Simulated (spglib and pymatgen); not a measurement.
# LuNi₄Au in F-43m

```cif
data_Au4Lu4Ni16
_chemical_formula_sum 'Lu4 Ni16 Au4'
_space_group_name_H-M_alt 'F-43m'
_space_group_IT_number 216
_space_group_name_Hall 'F -4 2 3'
_cell_length_a 6.91756
_cell_length_b 6.91756
_cell_length_c 6.91756
_cell_angle_alpha 90.000
_cell_angle_beta 90.000
_cell_angle_gamma 90.000
loop_
_atom_site_label
_atom_site_type_symbol
_atom_site_symmetry_multiplicity
_atom_site_Wyckoff_symbol
_atom_site_fract_x
_atom_site_fract_y
_atom_site_fract_z
_atom_site_occupancy
Lu1 Lu 4 a 0.00000 0.00000 0.00000 1
Ni1 Ni 16 e 0.37527 0.37527 0.37527 1
Au1 Au 4 d 0.75000 0.75000 0.75000 1
```

### Question
How many optical modes are there at Γ, of which symmetry, and which show in IR and Raman spectra?

### Answer
Point group -43m, 6 atoms in the primitive cell, 18 modes. Γ = A1 + E + T1 + 4T2. Acoustic: T2. IR active: 3T2. Raman active: A1 + E + 3T2. Silent: T1. (Labels as in phonopy's character tables, standard setting.)

Structure: Materials Project mp-1072381, relaxed with DFT. Analysis: spglib and pymatgen, 0.01 Å.
